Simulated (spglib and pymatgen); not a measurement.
# Ba$_{3}$LiN: one structure

```
Ba3LiN
1.0
    8.28907     0.00000     0.00000
   -4.14453     7.17855     0.00000
    0.00000     0.00000     6.94224
Ba Li N
6 2 2
Cartesian
  1.83657   1.06035   1.73556
  2.30796   6.11820   5.20668
  0.00000   2.12069   5.20668
  4.14453   5.05785   1.73556
  6.45250   1.06035   1.73556
 -2.30796   6.11820   5.20668
  4.14453   2.39285   5.20668
  0.00000   4.78570   1.73556
  0.00000   0.00000   3.47112
  0.00000   0.00000   0.00000
```

### Question
Give the reciprocal lattice vectors (with 2π) and the volume of the Brillouin zone.

### Answer
rows in 1/Å:
```
0.7580  0.4376  0.0000
0.0000  0.8753  0.0000
0.0000  0.0000  0.9051
```

Zone volume 0.6005 Å⁻³.

### Question
Reduce the Γ-centred 6×6×7 Monkhorst–Pack mesh by symmetry and time reversal: how many points are left?

### Answer
28 of 252.

The structure is the DFT-relaxed one (GGA, GGA+U or r2SCAN) of Materials Project entry mp-13288. By spglib and pymatgen, symprec 0.01 Å.
